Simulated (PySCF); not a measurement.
Constitutional and geometric isomers with formula C2H3NO. Isolated molecules, 0 K electronic values unless said otherwise. One relaxed conformer stands for each flexible species; it need not be the lowest. Strings in code marks are SMILES.

Method: PBE-D3(BJ)/def2-TZVP // B3LYP-D3(BJ)/def2-TZVP run with PySCF 2.14.0. All candidates: neutral, multiplicity 1. 

* **LUMO**: -0.18 eV
* **HOMO**: -4.84 eV
* **HOMO–LUMO gap**: 4.66 eV

Q: Say which member has these values.
A) `[H]/N=C/C=O` (N–C–C–O torsion 180°)
B) `NC#CO`
C) `[H]/N=C1/CO1`
D) `NC=C=O`

A: B, `NC#CO`. The others give `[H]/N=C1/CO1`: -0.67 eV, -6.66 eV, 5.99 eV; `NC=C=O`: -2.24 eV, -5.55 eV, 3.31 eV; `[H]/N=C/C=O` (N–C–C–O torsion 180°): -3.54 eV, -6.22 eV, 2.68 eV
